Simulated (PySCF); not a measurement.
Gas-phase reaction: 3 WO2F2 = WF6 + 2 WO3

Energies from PySCF (xtb for GFN2), thermal terms from the rigid-rotor harmonic-oscillator model, ideal gas at 1 bar. † marks an energy on the PBE0/def2-TZVP geometry and frequencies; other levels use their own. MP2 freezes the core. All species are closed-shell singlets. B3LYP is the form with VWN-RPA correlation. W: scalar-relativistic def2 core potential, no spin-orbit coupling. WO2F2: computed as isolated molecules; such fragments, hydroxides, amides, oligomers or adducts are transient or little studied in the gas. MP2 isn't extrapolated to the basis-set limit. Warning, point group unlike the PBE0 one: WO2F2 (GFN2-xTB).

```
level              ΔH°(298 K), kJ
-----------------  --------------
B3LYP/def2-TZVP†              ___
GFN2-xTB                      ___
HF/def2-TZVP†                 ___
MP2/def2-SVP†                 603
MP2/def2-TZVPP†               618
PBE/def2-SVP                  525
PBE/def2-TZVP†                550
PBE0/def2-QZVP†               ___
PBE0/def2-SVP†                577
r2SCAN/def2-TZVP†             567
LDA/def2-TZVP†                527
```

Task: What belongs in the gaps?

Result: 
- B3LYP/def2-TZVP†, ΔH°(298 K), kJ: 588
- GFN2-xTB, ΔH°(298 K), kJ: 151
- HF/def2-TZVP†, ΔH°(298 K), kJ: 687
- PBE0/def2-QZVP†, ΔH°(298 K), kJ: 598
